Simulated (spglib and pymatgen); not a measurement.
Space group R-3m, hexagonal axes (No. 166); a = b = 8.4673 Å, c = 12.3509 Å, α = β = 90.00°, γ = 120.00°

```csv
atom,site,symmetry,x,y,z
Sm,6c,3m,0.0000,0.0000,0.3465
Mn,6c,3m,0.0000,0.0000,0.0956
Fe,9d,.2/m,0.5000,0.5000,0.5000
Fe,18f,.2,0.0000,0.2882,0.0000
Fe,18h,.m,0.5028,0.0055,0.1580
```

### Question
How many optical modes are there at Γ, of which symmetry, and which show in IR and Raman spectra?

### Answer
Point group -3m, 19 atoms in the primitive cell, 57 modes. Γ = 5A1g + 3A2g + 8Eg + 3A1u + 8A2u + 11Eu. Acoustic: A2u + Eu. IR active: 7A2u + 10Eu. Raman active: 5A1g + 8Eg. Silent: 3A2g + 3A1u. (Labels as in phonopy's character tables, standard setting.)

Coordinates from mp-1188192 of the Materials Project (computed, not measured). By spglib and pymatgen, symprec 0.01 Å.
